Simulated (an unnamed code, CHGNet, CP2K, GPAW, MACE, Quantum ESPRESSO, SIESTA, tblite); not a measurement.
# BaH9IO5 (P-1) (64 atoms) in SIESTA

Wanted: SIESTA inputs and outputs for BaH9IO5 (P-1) (64 atoms), checked against a plane-wave reference.

Calculated with SIESTA 5.4.2; the method is named at each step.

## Step 1: The structure

The cell holds 64 atoms: 4 Ba, 36 H, 4 I and 20 O. Its edges and angles: a = 12.562 Å, b = 8.061 Å, c = 8.118 Å, α = 90.5°, β = 106.9°, γ = 91.0°. It derives from BaH9IO5 (P-1), repeated 2×1×1. BaH9IO5, space group P-1, structure from the Crystallography Open Database, 2 x 1 x 1 conventional cells; every coordinate displaced by a Gaussian of 0.03 Å; bonds to H set to neutron lengths (C-H 1.089, N-H 1.015, O-H 0.983, B-H 1.19 Å) where the listed ones are shorter. Then every atom was moved at random, 0.02 Å r.m.s. a Cartesian component (hydrogen 0.6 of that).

The yardstick, on the same geometry:

| Property | Result |
| --- | --- |
| method | Kohn-Sham DFT, PBE, SSSP efficiency 1.3.0 pseudopotentials, plane waves (Quantum ESPRESSO 7.5); sssp-pbe-1.3.0-efficiency, cutoffs 60/480 Ry, Γ point |
| r.m.s. force component | 1.327 eV/Å |
| longest force | 5.605 eV/Å |
| pressure | 2.584 GPa |
| gap (highest filled to lowest empty level) | 3.549 eV |
| time | 2 min on 2 MPI ranks of Arm Neoverse V2, shared host |
| CPU time | 3.9 min |

## Step 2: PBE, DZP, shift 0.01 Ry, mesh 500 Ry

Method: Kohn-Sham DFT, PBE, PseudoDojo 0.4.1 norm-conserving pseudopotentials (converted to PSML), numerical atomic orbitals (DZP), diagonalisation.

The .psml files are PseudoDojo norm-conserving potentials that we converted to this format, checked against plane waves on the same files for H, C, O, Si, Ge and Ca alone.

Input file input.fdf:

```
SystemLabel cell
NumberOfAtoms 64
NumberOfSpecies 4
%block ChemicalSpeciesLabel
  1 56 Ba
  2 1 H
  3 53 I
  4 8 O
%endblock ChemicalSpeciesLabel
LatticeConstant 1.0 Ang
%block LatticeVectors
  12.56200 0.00000 0.00000
  -0.13646 8.05984 0.00000
  -2.35585 -0.10649 7.76792
%endblock LatticeVectors
PAO.BasisSize DZP
PAO.EnergyShift 0.01 Ry
XC.Functional GGA
XC.Authors PBE
MeshCutoff 500 Ry
%block kgrid_Monkhorst_Pack
  1 0 0 0.0
  0 1 0 0.0
  0 0 1 0.0
%endblock kgrid_Monkhorst_Pack
SolutionMethod diagon
OccupationFunction FD
ElectronicTemperature 580 K
SCF.Mixer.Method Pulay
SCF.Mixer.Weight 0.15
SCF.Mixer.History 8
SCF.Mix Hamiltonian
MaxSCFIterations 300
SCF.DM.Tolerance 1e-04
SCF.H.Tolerance 1.0e-3 eV
WriteForces T
Write.HirshfeldPop T
Write.VoronoiPop T
Write.DM F
Write.H F
XML.Write F
AtomicCoordinatesFormat Fractional
%block AtomicCoordinatesAndAtomicSpecies
  0.08661 0.03268 0.27550 1
  0.41330 0.95953 0.71549 1
  0.15713 0.17697 0.95698 2
  0.34171 0.82965 0.04924 2
  0.24392 0.28255 0.59383 2
  0.25153 0.71555 0.41279 2
  0.14116 0.83457 0.67404 2
  0.35209 0.15995 0.33250 2
  0.17902 0.17201 0.68176 2
  0.31806 0.82732 0.30857 2
  0.15444 0.83327 0.94185 2
  0.34280 0.17130 0.05976 2
  0.23223 0.30349 0.17137 2
  0.26902 0.70731 0.83003 2
  0.07668 0.29514 0.82328 2
  0.42086 0.71163 0.16545 2
  0.07668 0.71515 0.00849 2
  0.42436 0.28241 0.98975 2
  0.05741 0.72827 0.54040 2
  0.44333 0.26745 0.46915 2
  0.08464 0.49340 0.28590 3
  0.41536 0.50135 0.71749 3
  0.22170 0.16778 0.60124 4
  0.27952 0.82800 0.40357 4
  0.10617 0.17647 0.84150 4
  0.39217 0.81649 0.16224 4
  0.24751 0.18709 0.15945 4
  0.26162 0.82211 0.85299 4
  0.07760 0.83866 0.56938 4
  0.42287 0.15852 0.42612 4
  0.08953 0.83412 0.99462 4
  0.41038 0.15724 0.00033 4
  0.58788 0.03492 0.27847 1
  0.91170 0.97056 0.72421 1
  0.65568 0.17522 0.94661 2
  0.83876 0.82219 0.04023 2
  0.74482 0.27526 0.59628 2
  0.75227 0.72208 0.40862 2
  0.65053 0.83928 0.67075 2
  0.85509 0.15911 0.33458 2
  0.68114 0.17373 0.68484 2
  0.81748 0.83284 0.31257 2
  0.65650 0.83367 0.93728 2
  0.84542 0.16279 0.05994 2
  0.73394 0.29873 0.18158 2
  0.76542 0.70937 0.83014 2
  0.57011 0.28485 0.82742 2
  0.92368 0.70766 0.16992 2
  0.57729 0.72163 0.01358 2
  0.92480 0.28480 0.99104 2
  0.56187 0.73284 0.54004 2
  0.94258 0.27289 0.46172 2
  0.58129 0.49489 0.27533 3
  0.91659 0.50369 0.71565 3
  0.72133 0.17176 0.60504 4
  0.77772 0.84089 0.40144 4
[... 4 atom lines left out ...]
  0.57292 0.85556 0.56806 4
  0.92039 0.15915 0.43132 4
  0.59110 0.84603 0.99194 4
  0.91117 0.17195 0.01314 4
%endblock AtomicCoordinatesAndAtomicSpecies
```

Launch:

```sh
$ OMP_NUM_THREADS=1 mpirun -np 2 siesta < input.fdf > output.txt
```

The log of the run:

```text
Version         : 5.4.2
reinit: System Name:
reinit: System Label: cell
initatom: Reading input for the pseudopotentials and atomic orbitals ----------
Species number:   1 Atomic number:   56 Label: Ba
Species number:   2 Atomic number:    1 Label: H
Species number:   3 Atomic number:   53 Label: I
Species number:   4 Atomic number:    8 Label: O
Ground state valence configuration (from tables):   6s02  6p00  5d00  4f00
Ground state valence configuration (from tables):   1s01  2p00  3d00  4f00
Ground state valence configuration (from tables):   5s02  5p05  5d00  4f00
Ground state valence configuration (from tables):   2s02  2p04  3d00  4f00
---- Processing specs for species: Ba
GGA--PBE XC_GGA_X_PBE--XC_GGA_C_PBE pb
Semicore shell(s) with  8 electrons included in the valence for Ba
---- Processing specs for species: H
GGA--PBE XC_GGA_X_PBE--XC_GGA_C_PBE pb
---- Processing specs for species: I
GGA--PBE XC_GGA_X_PBE--XC_GGA_C_PBE pb
---- Processing specs for species: O
GGA--PBE XC_GGA_X_PBE--XC_GGA_C_PBE pb
Semicore shell(s): 5s 5p
Fallback to non-perturbative polarization scheme for Ba
Please see the manual if this is not desired in principle
H pseudopotential only contains V_ls up to l=1 -- lmxkb reset.
I pseudopotential only contains V_ls up to l=2 -- lmxkb reset.
O pseudopotential only contains V_ls up to l=2 -- lmxkb reset.
Using PAO.SplitTailNorm
%block ChemicalSpeciesLabel
    1   56 Ba                      # Species index, atomic number, species label
    2    1 H                       # Species index, atomic number, species label
    3   53 I                       # Species index, atomic number, species label
    4    8 O                       # Species index, atomic number, species label
%endblock ChemicalSpeciesLabel
%block PAO.Basis                 # Define Basis set
Ba                    4                    # Species label, number of l-shells
 n=5   0   1                         # n, l, Nzeta
   3.968
   1.000
[... lines left out ...]
Total number of electrons:   224.000000
[... lines left out ...]
       12.562000    0.000000    0.000000
       -0.136460    8.059840    0.000000
       -2.355850   -0.106490    7.767920
outcell: Cell vector modules (Ang)   :   12.562000    8.060995    8.118002
outcell: Cell angles (23,13,12) (deg):     90.4700    106.8700     90.9700
outcell: Cell volume (Ang**3)        :    786.4841
Gamma-point calculation with interaction between periodic images
Gamma-point calculation with interaction between periodic images
Some features might not work optimally:
Some features might not work optimally:
e.g. DM initialization from atomic data
e.g. DM initialization from atomic data
new_DM -- step:     1
Initializing Density Matrix...
Attempting to read DM from file... Failed...
DM filled with atomic data:
InitMesh: MESH = 162 x 120 x 108 = 2099520
InitMesh: Mesh cutoff (required, used) =   500.000   502.110 Ry
stepf: Fermi-Dirac step function
        iscf     Eharris(eV)        E_KS(eV)     FreeEng(eV)     dDmax    Ef(eV) dHmax(eV)
   scf:    1   -14047.737629   -14032.803328   -14032.803328  1.801759 -4.256089  9.104848
   scf:    2   -14052.061297   -14043.250619   -14043.250619  0.077313 -4.369268  5.393038
   scf:    3   -14051.137025   -14049.308157   -14049.308157  0.125494 -3.738891  0.928272
[...]
scf:   10   -14049.485757   -14049.485749   -14049.485749  0.000318 -4.156237  0.000968
   scf:   11   -14049.485750   -14049.485749   -14049.485749  0.000047 -4.155909  0.000709
SCF Convergence by DM+H criterion
max |DM_out - DM_in|         :     0.0000471886
max |H_out - H_in|      (eV) :     0.0007088064
SCF cycle converged after 11 iterations
Using DM_out to compute the final energy and forces
siesta: E_KS(eV) =           -14049.4857
siesta: E_KS - E_eggbox =    -14049.4857
siesta: Atomic forces (eV/Ang):
     1    0.019187    0.119805    0.342093
     2   -0.153031    0.171148    0.144543
     3    0.997909   -0.031717    2.056050
[...]
63   -0.120907   -2.133481    0.055483
    64    0.796483   -2.252909   -0.290073
----------------------------------------
   Tot    0.000857    0.003063   -0.000899
----------------------------------------
   Max    5.617593
   Res    1.436546    sqrt( Sum f_i^2 / 3N )
----------------------------------------
   Max    5.617593    constrained
Stress tensor Voigt[x,y,z,yz,xz,xy] (kbar):      -12.56      -38.19      -24.29       -1.59       -5.39       -3.26
(Free)E + p*V (eV/cell)   -14037.2064
Target enthalpy (eV/cell)   -14049.4857
siesta: Program's energy decomposition (eV):
siesta: Ebs     =     -3252.448237
siesta: Eions   =     20929.357870
siesta: Ena     =      3946.117412
siesta: Ekin    =      7708.331434
siesta: Enl     =      -941.492819
siesta: DEna    =       -43.456062
siesta: DUscf   =        12.190962
siesta: Ex      =     -3526.266260
siesta: Ec      =      -275.552546
siesta: Exc     =     -3801.818806
siesta: Eharris =    -14049.485750
siesta: Etot    =    -14049.485749
siesta: FreeEng =    -14049.485749
siesta: Final energy (eV):
siesta:  Band Struct. =   -3252.448237
siesta:       Kinetic =    7708.331434
siesta:       Hartree =    5616.266418
siesta:         Exch. =   -3526.266260
siesta:         Corr. =    -275.552546
siesta:   Exch.-corr. =   -3801.818806
siesta:  Ion-electron =  -18261.233905
siesta:       Ion-ion =   -5311.030890
siesta:         Total =  -14049.485749
siesta:         Fermi =      -4.155909
siesta: Stress tensor (static) (eV/Ang**3):
siesta:    -0.007842   -0.002036   -0.003361
siesta:    -0.002036   -0.023834   -0.000992
siesta:    -0.003361   -0.000992   -0.015163
siesta: Cell volume =        786.484112 Ang**3
siesta: Pressure (static):
siesta:                Solid            Molecule  Units
siesta:           0.00017005          0.00007127  Ry/Bohr**3
siesta:           0.01561295          0.00654392  eV/Ang**3
siesta:          25.01470801         10.48451518  kBar
    Orbital volume contribution        =          21.698078 eV
    (Free)E + p_basis*V_orbitals       =      -14027.787671 eV
    (Free)Eharris+ p_basis*V_orbitals  =      -14027.787671 eV
Hirshfeld Atomic Populations:
Atom #   charge [q] valence [e]  Species
     1     0.499864    9.500136  Ba
     2     0.473300    9.526700  Ba
     3     0.075428    0.924572  H
     4     0.076275    0.923725  H
     5     0.084726    0.915274  H
[...]
21    -0.200499    7.200499  I
    22    -0.194609    7.194609  I
    23    -0.179080    6.179080  O
    24    -0.190466    6.190466  O
    25    -0.162930    6.162930  O
[...]
33     0.482404    9.517596  Ba
[...]
53    -0.194681    7.194681  I
[...]
--------------------
 Total    -0.000000
Voronoi Atomic Populations:
Atom #   charge [q] valence [e]  Species
[...]
33     0.284030    9.715970  Ba
    34     0.294114    9.705886  Ba
[...]
51     0.071785    0.928215  H
    52     0.076439    0.923561  H
    53    -0.149160    7.149160  I
    54    -0.155995    7.155995  I
[...]
63    -0.161569    6.161569  O
    64    -0.166870    6.166870  O
--------------------
 Total    -0.000001
```

Banners, paths, timers and routine set-up lines are dropped from the logs unmarked, and long logs keep their key lines alone; longer cuts are marked.

Numbers from this run, and their distance from the reference:

| Property | Result |
| --- | --- |
| r.m.s. force component | 1.437 eV/Å |
| r.m.s. difference of force components | 231.9 meV/Å |
| longest difference of force vectors | 646.7 meV/Å |
| force difference over r.m.s. force | 17.48 % |
| slope of forces against the reference's | 1.071 |
| correlation of force components | 0.989 |
| gap (highest filled to lowest empty level) | 3.708 eV |
| gap difference | 0.1593 eV |
| pressure | 2.502 GPa |
| pressure difference | -0.0822 GPa |

Length of the force difference by element (eV/Å):

```
element  atoms   mean  most
     Ba      4  0.096  0.13
      H     36   0.41  0.53
      I      4   0.19  0.20
      O     20   0.43  0.65
```

Levels nearest the highest filled one (eV from it): -1.05, -1.00, -0.96, -0.87, -0.78, -0.73, -0.70, -0.55, -0.53, -0.39, -0.14, 0.00, 3.71, 5.46, 5.53, 5.86, 6.04, 6.18, 6.34, 6.46, 6.59, 6.77, 6.79, 6.92.

Local excerpt of 9 atoms (numbers count through the whole input) about H37, which bears the longest force; x, y, z are measured from there.

```
atom      x      y      z  distance (Å)  Hirshfeld charge (e)     Fx     Fy  Fz (eV/Å)
 H37   0.00   0.00   0.00          0.00                  0.09   2.08   5.62      -0.39
 O55  -0.30  -0.84   0.07          0.89                 -0.18   0.53  -5.55      -2.03
 H41  -0.99  -0.83   0.69          1.47                  0.10  -2.66   0.10       2.50
 I54   1.85   1.83   0.93          2.76                 -0.20  -0.03  -0.03      -0.01
 H52   2.80   0.00  -1.05          2.99                  0.09   0.04   1.14       0.13
 H40   2.02  -0.91  -2.03          3.00                  0.07  -1.83   0.40      -2.52
 O62   2.61  -0.92  -1.28          3.05                 -0.20   1.88  -1.39       2.36
 O57  -2.28  -0.79   1.89          3.07                 -0.16  -1.64  -0.76      -5.46
Ba34   1.84  -2.47   0.99          3.23                  0.51   0.14  -0.08      -0.08
```

Forces lie 17 % from the reference's.

## Step 3: PBE, SZP, shift 0.01 Ry, mesh 500 Ry

Method: Kohn-Sham DFT, PBE, PseudoDojo 0.4.1 norm-conserving pseudopotentials (converted to PSML), numerical atomic orbitals (SZP), diagonalisation.

input.fdf: that of step 2 with these lines changed.

```diff
@@ -15,3 +15,3 @@
 %endblock LatticeVectors
-PAO.BasisSize DZP
+PAO.BasisSize SZP
 PAO.EnergyShift 0.01 Ry
```

Launch:

```sh
$ OMP_NUM_THREADS=1 siesta < input.fdf > output.txt
```

The log of the run:

```text
Version         : 5.4.2
reinit: System Name:
reinit: System Label: cell
initatom: Reading input for the pseudopotentials and atomic orbitals ----------
Species number:   1 Atomic number:   56 Label: Ba
Species number:   2 Atomic number:    1 Label: H
Species number:   3 Atomic number:   53 Label: I
Species number:   4 Atomic number:    8 Label: O
Ground state valence configuration (from tables):   6s02  6p00  5d00  4f00
Ground state valence configuration (from tables):   1s01  2p00  3d00  4f00
Ground state valence configuration (from tables):   5s02  5p05  5d00  4f00
Ground state valence configuration (from tables):   2s02  2p04  3d00  4f00
---- Processing specs for species: Ba
GGA--PBE XC_GGA_X_PBE--XC_GGA_C_PBE pb
[... lines left out ...]
stepf: Fermi-Dirac step function
        iscf     Eharris(eV)        E_KS(eV)     FreeEng(eV)     dDmax    Ef(eV) dHmax(eV)
[... lines left out ...]
SCF Convergence by DM+H criterion
[... lines left out ...]
SCF cycle converged after 11 iterations
[... lines left out ...]
   Max    8.192082
[... lines left out ...]
   Max    8.192082    constrained
Stress tensor Voigt[x,y,z,yz,xz,xy] (kbar):      -25.83      -89.95      -35.40       -4.03       -3.21       -1.63
[... lines left out ...]
siesta: FreeEng =    -14028.831787
[... lines left out ...]
siesta:         Exch. =   -3512.783136
siesta:         Corr. =    -275.870677
siesta:   Exch.-corr. =   -3788.653813
siesta:  Ion-electron =  -18167.668433
siesta:       Ion-ion =   -5311.030890
siesta:         Total =  -14028.831787
siesta:         Fermi =      -3.516028
siesta: Stress tensor (static) (eV/Ang**3):
siesta:    -0.016124   -0.001020   -0.002004
siesta:    -0.001019   -0.056140   -0.002515
siesta:    -0.002004   -0.002515   -0.022097
siesta: Cell volume =        786.484112 Ang**3
siesta: Pressure (static):
siesta:                Solid            Molecule  Units
siesta:           0.00034258         -0.00006483  Ry/Bohr**3
siesta:           0.03145394         -0.00595240  eV/Ang**3
siesta:          50.39476259         -9.53679343  kBar
    Orbital volume contribution        =          18.398984 eV
    (Free)E + p_basis*V_orbitals       =      -14010.432803 eV
    (Free)Eharris+ p_basis*V_orbitals  =      -14010.432803 eV
Hirshfeld Atomic Populations:
Atom #   charge [q] valence [e]  Species
     1     0.487944    9.512056  Ba
     2     0.465468    9.534532  Ba
     3     0.078984    0.921016  H
     4     0.080168    0.919832  H
     5     0.094325    0.905675  H
[...]
21    -0.212391    7.212391  I
    22    -0.204204    7.204204  I
    23    -0.185221    6.185221  O
    24    -0.196931    6.196931  O
    25    -0.173817    6.173817  O
[...]
33     0.473473    9.526527  Ba
[...]
53    -0.203923    7.203923  I
[...]
--------------------
 Total    -0.000002
Voronoi Atomic Populations:
Atom #   charge [q] valence [e]  Species
[...]
33     0.286922    9.713078  Ba
    34     0.296586    9.703414  Ba
[...]
51     0.081510    0.918490  H
    52     0.088158    0.911842  H
    53    -0.180531    7.180531  I
    54    -0.187877    7.187877  I
[...]
63    -0.160952    6.160952  O
    64    -0.170288    6.170288  O
--------------------
 Total    -0.000002
```

Compared with the plane-wave run:

```yaml
r_m_s_force_component: 2.305 eV/Å
r_m_s_difference_of_force_components: 1358 meV/Å
longest_difference_of_force_vectors: 3498 meV/Å
force_difference_over_r_m_s_force: 102.4 %
slope_of_forces_against_the_reference_s: 1.485
correlation_of_force_components: 0.8549
spacing_of_highest_filled_and_lowest_empty_level: 3.66 eV
gap_difference: 0.1112 eV
pressure: 5.039 GPa
pressure_difference: 2.456 GPa
```

This is a coarse setting, run to see what it loses.

Against the first run (17 %), the force difference from the reference is 102 %, with 392 basis functions against 528: the smaller basis costs accuracy.

[end of part 1 of 2]

[Also dropped from logs without a mark: logging warnings of Python, and SIESTA's first energy breakdown and zero terms.]

[Logs are printed without paths, hosts, clocks, repeated set-up lines and the standing remarks that a program may print on its own settings, such as how far it seeks lower states.]

[Hosts, paths, dates, database ids (printed as entryN), source tags and the programs' standing remarks are cut or masked in the printed files.]

[In the cut log the line «Semicore shell(s)» belongs to another species than the heading above it.]
